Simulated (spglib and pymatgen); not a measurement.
**LiInF4 in Pbcn**

Space group Pbcn (No. 60); a = 4.7635 Å, b = 11.6454 Å, c = 4.9750 Å, α = β = γ = 90.00°

```json
[
 {"atom": "Li", "site": "4c", "symmetry": ".2.", "x": "0.0000", "y": "0.0548", "z": "0.2500"},
 {"atom": "In", "site": "4c", "symmetry": ".2.", "x": "0.0000", "y": "0.3327", "z": "0.2500"},
 {"atom": "F", "site": "8d", "symmetry": "1", "x": "0.2651", "y": "0.4444", "z": "0.4336"},
 {"atom": "F", "site": "8d", "symmetry": "1", "x": "0.2274", "y": "0.1909", "z": "0.4153"}
]
```

Q: What layers does a cut along (010) meet, and what is the surface unit cell?

A: Surface mesh 4.763 Å × 4.975 Å, angle 90.0°, area 23.70 Å². The stacking repeats (up to a lateral shift) every 11.645 Å. Layers (atoms within 0.1 Å grouped), per mesh:

```
layer  height (Å)  atoms  formal charge  gap to next (Å)
-----  ----------  -----  -------------  ---------------
1            0.00     F2             -2             0.27
2            0.27     In             +3             1.30
3            1.58  F2 Li             -1             1.29
4            2.87  Li F2             -1             1.30
5            4.17     In             +3             0.27
6            4.45     F2             -2             1.38
7            5.82     F2             -2             0.27
8            6.10     In             +3             1.30
9            7.40  F2 Li             -1             1.29
10           8.69  Li F2             -1             1.30
11           9.99     In             +3             0.27
12          10.27     F2             -2             1.38
```

With formal charges Li +1, In +3, F -1: the layers are charged, but a repeat unit that starts at layer 1 has no dipole, Tasker type II (non-polar for that cut).

Structure: Materials Project mp-8892, relaxed with DFT. Worked out with spglib and pymatgen to 0.01 Å.
